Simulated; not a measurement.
A set of cells, compared by their band gap.

Cell A: a sheet of composition Si2 laid out as a (111) plane of Si (diamond, Fd-3m), 2 atoms, hexagonal cell of 3.87 Å (13.0 Å²), symmetry P-3m1 within 0.02 Å, 0.4 Å thick under 16 Å of vacuum, in-plane vectors held at the crystal's; planes from bottom to top: Si2; all atoms within 0.5 Å of the crystal's sites, in a cell too small to show a reconstruction, which faces of such crystals often take at lower energy; a model cell; spin state with PBE: run without spin, k-point mesh 9×9×1.
```yaml
crystal:
  lattice:
    - [3.86767, 0.00000, 0.00000]
    - [-1.93383, 3.34950, 0.00000]
    - [0.00000, 0.00000, 16.44973]
  atoms:
    - { symbol: Si, position: [0.33333, 0.66667, 0.51367] }
    - { symbol: Si, position: [0.66667, 0.33333, 0.48633] }
```

Cell B: Si (diamond, Fd-3m), 2 atoms in the cell, the relaxed perfect crystal repeated, atoms not moved again, k-point mesh 9×9×9 on the run's own vectors.

Plane-wave PAW calculations with the program, its PAW set soft_1, cutoff 420 eV, 500 eV for r2SCAN. The structures are at rest with PBE, within the held lattices; other levels are single points on them. Neutral cells; Fermi-Dirac smearing of at most 0.05 eV in the solids, energies taken to zero width. The lattices are those relaxed with PBE or held as stated, so at other levels the solids can be strained, which adds to the spread. A dispersion term ran beside these levels; it doesn't touch the electrons. Gaps are highest filled to lowest empty Kohn-Sham level on the run's k-point mesh, states of defects and surfaces included; edges off the mesh make the true gap smaller, and under 0.08 eV counts as none; a gap is called direct where the least direct separation is within 0.02 eV of it.

Question: Give the band gap (eV) at the level r2SCAN, cell by cell.

Answer: 
```json
[
 {"cell": "A", "r2SCAN": "none"},
 {"cell": "B", "r2SCAN": "0.81"}
]
```

With r2SCAN the value of B exceeds that of A by 0.81 eV.

Question: Does the picture change with the functional?

Answer: 
| system | PBE |
|---|---|
| A | none |
| B | 0.62 |

With PBE the value of B exceeds that of A by 0.62 eV.
